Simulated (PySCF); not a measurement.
Al(AsH2)(Me)(OH) (CH6AlAsO), SMILES [CH3][Al]([OH])[AsH2]. Geometry: PBE-D3(BJ)/def2-SVP. The structure was generated by enumeration; whether it is a known compound was not checked. The values are those of a single conformer.

Computed equilibrium geometry at PBE-D3(BJ)/def2-SVP (PySCF confirms it by a frequency run) as Cartesian coordinates in Å (one conformer of several):
```xyz
10

Al     0.8319     0.6056    -0.0574
As    -1.1395    -0.8276     0.1484
H     -0.2222    -2.0633     0.0709
H     -1.3142    -0.7977    -1.3845
C      0.9777     2.1131    -1.3116
H      1.1518     1.7364    -2.3428
H      1.8039     2.8114    -1.0654
H      0.0322     2.6949    -1.3425
O      2.0718     0.2085     1.0779
H      2.8985     0.7100     1.1609
```
Charge 0, spin multiplicity 1.
